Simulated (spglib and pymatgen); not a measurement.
The cell below is in an arbitrary setting: basis, origin, orientation and order of atoms are not standard.

```cif
data_Ba4Sc8Te16
_chemical_formula_sum 'Ba4 Sc8 Te16'
_space_group_name_H-M_alt 'P 1'
_space_group_IT_number 1
_cell_length_a 13.46111
_cell_length_b 16.29178
_cell_length_c 4.32266
_cell_angle_alpha 74.614
_cell_angle_beta 90.000
_cell_angle_gamma 90.000
loop_
_space_group_symop_operation_xyz
  'x, y, z'
loop_
_atom_site_label
_atom_site_type_symbol
_atom_site_fract_x
_atom_site_fract_y
_atom_site_fract_z
_atom_site_occupancy
Ba1 Ba 0.19730 0.78998 0.90184 1
Ba2 Ba 0.69730 0.94632 0.74550 1
Ba3 Ba 0.22150 0.28998 0.90184 1
Ba4 Ba 0.72150 0.44632 0.74550 1
Sc1 Sc 0.53947 0.21457 0.47725 1
Sc2 Sc 0.37933 0.02173 0.17009 1
Sc3 Sc 0.90304 0.22798 0.96384 1
Sc4 Sc 0.51576 0.72798 0.96384 1
Sc5 Sc 0.03947 0.52173 0.17009 1
Sc6 Sc 0.40304 0.50832 0.68350 1
Sc7 Sc 0.87933 0.71457 0.47725 1
Sc8 Sc 0.01576 0.00832 0.68350 1
Te1 Te 0.54616 0.54475 0.14707 1
Te2 Te 0.43132 0.90320 0.78862 1
Te3 Te 0.48748 0.33310 0.85872 1
Te4 Te 0.33820 0.14425 0.54757 1
Te5 Te 0.25656 0.46866 0.22316 1
Te6 Te 0.98748 0.40320 0.78862 1
Te7 Te 0.66224 0.76764 0.42418 1
Te8 Te 0.58060 0.09205 0.09977 1
Te9 Te 0.87264 0.04475 0.14707 1
Te10 Te 0.37264 0.69155 0.50027 1
Te11 Te 0.83820 0.59205 0.09977 1
Te12 Te 0.93132 0.83310 0.85872 1
Te13 Te 0.08060 0.64425 0.54757 1
Te14 Te 0.04616 0.19155 0.50027 1
Te15 Te 0.16224 0.96866 0.22316 1
Te16 Te 0.75656 0.26764 0.42418 1
```

**Question.** What is the symmetry of this crystal? Give space group, standard cell and sites.

**Answer.** Orthorhombic, point group mmm, Pearson symbol oP28; the primitive cell holds 28 atoms. Sites, in one of the equivalent choices of origin:

Space group Pnma (No. 62); a = 13.4611 Å, b = 4.3227 Å, c = 15.7078 Å, α = β = γ = 90.00°

```json
[
 {"atom": "Ba", "site": "4c", "symmetry": ".m.", "x": "0.2379", "y": "0.2500", "z": "0.6718"},
 {"atom": "Sc", "site": "4c", "symmetry": ".m.", "x": "0.0564", "y": "0.2500", "z": "0.8902"},
 {"atom": "Sc", "site": "4c", "symmetry": ".m.", "x": "0.0801", "y": "0.2500", "z": "0.4036"},
 {"atom": "Te", "site": "4c", "symmetry": ".m.", "x": "0.0281", "y": "0.7500", "z": "0.2851"},
 {"atom": "Te", "site": "4c", "symmetry": ".m.", "x": "0.0868", "y": "0.2500", "z": "0.0734"},
 {"atom": "Te", "site": "4c", "symmetry": ".m.", "x": "0.2972", "y": "0.2500", "z": "0.3505"},
 {"atom": "Te", "site": "4c", "symmetry": ".m.", "x": "0.3788", "y": "0.2500", "z": "0.0261"}
]
```

The structure is the DFT-relaxed one (GGA, GGA+U or r2SCAN) of Materials Project entry mp-17501. Worked out with spglib and pymatgen to 0.01 Å.
